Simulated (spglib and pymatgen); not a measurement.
**ScCo2 in Fd-3m**

Space group Fd-3m, origin choice 1 (No. 227); a = 6.895 Å, b = 6.895 Å, c = 6.895 Å, α = 90.00°, β = 90.00°, γ = 90.00°

```tsv
atom	site	symmetry	x	y	z
Sc	8b	-43m	0.5000	0.5000	0.5000
Co	16c	.-3m	0.1250	0.1250	0.1250
```

How many optical modes are there at Γ, of which symmetry, and which show in IR and Raman spectra?

Point group m-3m, 6 atoms in the primitive cell, 18 modes. Γ = T2g + A2u + Eu + 3T1u + T2u. Acoustic: T1u. IR active: 2T1u. Raman active: T2g. Silent: A2u + Eu + T2u. (Labels as in phonopy's character tables, standard setting.)

Structure: Materials Project mp-253, relaxed with DFT. Analysis: spglib and pymatgen, 0.01 Å.
